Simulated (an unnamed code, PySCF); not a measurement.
Reaction (SMILES): C[O][Ge]([Cl])([Cl])[O]C + 6 [H][H] (H2) → 2 C (CH4) + 2 Cl (HCl) + [GeH4] (GeH4) + 2 O (H2O)
Structures are relaxed separately at B3LYP-D3(BJ)/def2-TZVP in the unnamed code, one conformer each, not searched for the lowest. Frequencies are from PySCF.

Quantity: energy of full hydrogenation (enthalpy at 298 K, with B3LYP-D3(BJ) rigid-rotor harmonic-oscillator terms), in kcal/mol. Valence correlation only, unless marked. Spin-orbit coupling is left out. The frozen core is the preceding noble-gas configuration, with the filled d and f shells of earlier blocks. No relativistic terms. CBS(X,Y): correlation extrapolated as X^-3; Hartree-Fock from the larger set.

| level | program | energy of full hydrogenation (kcal/mol) |
|---|---|---|
| SVWN5/def2-TZVPD | unnamed code | -16.2 |

**Question.** Predict the CCSD(T)/CBS(def2-TZVPP,def2-QZVPP) result (unnamed code).

**Answer.** -7.1 kcal/mol
